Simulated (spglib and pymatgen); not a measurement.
Space group P4/mmm (No. 123); a = b = 3.851 Å, c = 12.111 Å, α = β = γ = 90.00°

| atom | site | symmetry | x | y | z |
|---|---|---|---|---|---|
| Ba | 2h | 4mm | 0.5000 | 0.5000 | 0.1963 |
| Lu | 1d | 4/mmm | 0.5000 | 0.5000 | 0.5000 |
| Cu | 1a | 4/mmm | 0.0000 | 0.0000 | 0.0000 |
| Cu | 2g | 4mm | 0.0000 | 0.0000 | 0.3694 |
| O | 4i | 2mm. | 0.0000 | 0.5000 | 0.3849 |
| O | 2g | 4mm | 0.0000 | 0.0000 | 0.1499 |

**Question.** Compute the powder pattern for Cu Kα radiation (λ = 1.54184 Å).

**Answer.** Simulated powder pattern, Cu Kα, λ = 1.54184 Å (kinematic, ideal powder, no thermal factors, no anomalous dispersion; the 30 strongest lines at most, above 1 %, up to 2θ = 90°):

| 2θ (°) | d (Å) | I/Imax (%) | hkl |
|---|---|---|---|
| 7.30 | 12.111 | 50 | (001) |
| 22.02 | 4.037 | 9.8 | (003) |
| 23.10 | 3.851 | 14 | (100) |
| 24.25 | 3.670 | 4.7 | (101) |
| 32.12 | 2.787 | 100 | (103) |
| 32.89 | 2.723 | 60 | (110) |
| 37.12 | 2.422 | 4.8 | (005) |
| 37.80 | 2.380 | 24 | (104) |
| 39.93 | 2.258 | 16 | (113) |
| 44.76 | 2.025 | 5.6 | (114) |
| 44.91 | 2.019 | 5.2 | (006) |
| 47.20 | 1.926 | 31 | (200) |
| 52.66 | 1.738 | 4.2 | (203) |
| 52.92 | 1.730 | 3.3 | (007) |
| 53.18 | 1.722 | 3.6 | (210) |
| 56.77 | 1.622 | 12 | (116) |
| 58.24 | 1.584 | 37 | (213) |
| 58.48 | 1.578 | 7.1 | (107) |
| 61.52 | 1.507 | 3.7 | (205) |
| 61.99 | 1.497 | 11 | (214) |
| 63.73 | 1.460 | 6.4 | (117) |
| 67.19 | 1.393 | 6.1 | (206) |
| 68.97 | 1.362 | 9.3 | (220) |
| 73.60 | 1.287 | 5.0 | (207) |
| 78.13 | 1.223 | 7.7 | (303) |
| 78.33 | 1.221 | 6.1 | (217) |
| 78.55 | 1.218 | 9.6 | (310) |
| 82.78 | 1.166 | 3.8 | (313) |
| 83.71 | 1.155 | 4.3 | (1 0 10) |
| 88.32 | 1.107 | 3.3 | (1 1 10) |

Structure: Materials Project mp-21868, relaxed with DFT. Worked out with spglib and pymatgen to 0.01 Å.
